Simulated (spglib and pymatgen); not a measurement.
## TlCl: a form to analyse

Here is the system:

```yaml
crystal:
  lattice:
    - [0.00000, 3.21955, 3.21955]
    - [3.21955, 0.00000, 3.21955]
    - [3.21955, 3.21955, 0.00000]
  atoms:
    - { symbol: Tl, position: [0.00000, 0.00000, 0.00000] }
    - { symbol: Cl, position: [0.50000, 0.50000, 0.50000] }
```

Problem. What is the symmetry of this crystal? Give space group, standard cell and sites.

Solution. Cubic, point group m-3m, Pearson symbol cF8, rock salt structure; the primitive cell holds 2 atoms. Sites, in one of the equivalent choices of origin:

Space group Fm-3m (No. 225); a = b = c = 6.4391 Å, α = β = γ = 90.00°

```
atom  site  symmetry       x       y       z
----  ----  --------  ------  ------  ------
Tl      4a      m-3m  0.0000  0.0000  0.0000
Cl      4b      m-3m  0.5000  0.5000  0.5000
```

Structure: Materials Project mp-569639, relaxed with DFT. (spglib and pymatgen; tolerance 0.01 Å.)
